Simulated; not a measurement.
A self-consistent single point of SrCl2 (I4mm, 3 atoms in the cell) with the unnamed code.

Method of the run: PBE, harder PAW files (source: dft) (plane waves; the unnamed code).

The change in words: lattice scaled by 0.98; basis.ecutwfc: 30.9 Ry → 33.8 Ry; hamiltonian.pseudopotentials: {kind: paw} (the program's default PAW files) → {kind: paw, source: dft}. Reference geometry:
```
CELL_PARAMETERS angstrom
      0.00000     3.50745     3.50745
      3.50745     0.00000     3.50745
      3.50745     3.50745     0.00000
ATOMIC_POSITIONS crystal
  Sr 0.00713 0.00713 0.99287
  Cl 0.25000 0.25000 0.25000
  Cl 0.75000 0.75000 0.75000
```

Reference input (self-consistent single point, DFT, PBE, plane waves, default PAW files): basis.ecutwfc = 30.9 Ry; kpoints.mp_grid.grid = 6 6 6; hamiltonian.xc = pbe; hamiltonian.pseudopotentials = {kind: paw} (the program's default PAW files); scf.occupations.method = fermi_dirac; scf.occupations.width = 0.0007 Ry. This run's input differs from it in these lines:

Input for the unnamed code:
```diff
@@ -3,5 +3,5 @@
   lattice:
-    - [0.00000000, 3.50745000, 3.50745000]
-    - [3.50745000, 0.00000000, 3.50745000]
-    - [3.50745000, 3.50745000, 0.00000000]
+    - [0.00000000, 3.43730100, 3.43730100]
+    - [3.43730100, 0.00000000, 3.43730100]
+    - [3.43730100, 3.43730100, 0.00000000]
   atoms:
@@ -11,3 +11,3 @@
 basis:
-  ecutwfc: 30.9 Ry
+  ecutwfc: 33.8 Ry
 kpoints:
@@ -16,3 +16,3 @@
   xc: pbe
-  pseudopotentials: { kind: paw }
+  pseudopotentials: { kind: paw, source: dft }
 scf:
```

Output, abridged:

```
SCF iter   1: F=—  HF=-5712.335200 eV  |F-HF|=—  |Δ(HF+E_count)|=         —  Δρ=5.34e-2  dr2=3.54e0  ethr=3.10e-3  ⟨swp⟩=8.9  Hψ=3228  notcnv=0
all-band conjugate gradients solve this SCF's bands
preconditioner: auto → none
SCF iter   2: F=—  HF=-5710.949924 eV  |F-HF|=—  |Δ(HF+E_count)|=    1.39e0  Δρ=2.13e-2  dr2=2.33e-1  ethr=3.10e-3  ⟨swp⟩=4.6  Hψ=1427  notcnv=0
SCF iter   3: F=—  HF=-5710.910245 eV  |F-HF|=—  |Δ(HF+E_count)|=   3.97e-2  Δρ=9.28e-3  dr2=2.79e-2  ethr=9.72e-4  ⟨swp⟩=2.0  Hψ=790  notcnv=0
SCF iter   4: F=—  HF=-5710.918508 eV  |F-HF|=—  |Δ(HF+E_count)|=   8.26e-3  Δρ=2.82e-3  dr2=2.96e-3  ethr=1.16e-4  ⟨swp⟩=3.2  Hψ=797  notcnv=0
SCF iter   5: F=—  HF=-5710.920006 eV  |F-HF|=—  |Δ(HF+E_count)|=   1.50e-3  Δρ=3.41e-4  dr2=4.84e-5  ethr=1.23e-5  ⟨swp⟩=3.8  Hψ=1002  notcnv=0
SCF iter   6: F=—  HF=-5710.920086 eV  |F-HF|=—  |Δ(HF+E_count)|=   8.09e-5  Δρ=3.07e-5  dr2=9.96e-7  ethr=2.02e-7  ⟨swp⟩=2.4  Hψ=877  notcnv=0
SCF iter   7: F=-5710.920087 eV  HF=-5710.920087 eV  |F-HF|=4.43e-9  |Δ(HF+E_count)|=   1.04e-7  Δρ=5.96e-6  dr2=1.55e-8  ethr=4.17e-10  ⟨swp⟩=7.4  Hψ=2890  notcnv=0
SCF 1 converged in 7 iterations: F = -5710.920087 eV  dr2 = 1.55e-8
Free energy (F): -5710.920087 eV
Internal energy: -5710.920087 eV  (E = F + TS)
E sigma→0 (E₀):  -5710.920087 eV
Fermi energy:    6.326311 eV
--- Forces (eV/Å), atoms counted from 1 ---
  atom   1  Sr     0.00000000    -0.00000000    -0.16388740
  atom   2  Cl    -0.00000000    -0.00000000     0.08192529
  atom   3  Cl     0.00000000     0.00000000     0.08192529
--- Stress (GPa, compression-positive) ---
        2.883224       0.000000       0.000000
        0.000000       2.883224       0.000000
        0.000000       0.000000       2.860637
  P = ⅓ Tr σ = 2.8757 GPa (28.757 kbar)
  The stress holds the Pulay correction. Without it, at fixed plane waves, as pw.x and ABINIT print it: P = 2.8680 GPa
```

The run converged in 7 iterations. Against the reference run the pressure goes from 0.42 to 2.88 GPa, the largest force goes from 0.122 to 0.164 eV/Å and the gap on the mesh goes from 5.277 to 5.490 eV.

The starting cell has typed, rounded lattice constants, without a prior relaxation at this level. Its lattice was rescaled by up to half a per cent. One atom was moved a little off its site on purpose. For this run, on top of that: lattice scaled by 0.98. The unnamed code's pressure includes its estimate of the finite-basis (Pulay) stress. The cutoff lies below the one recommended for these files.
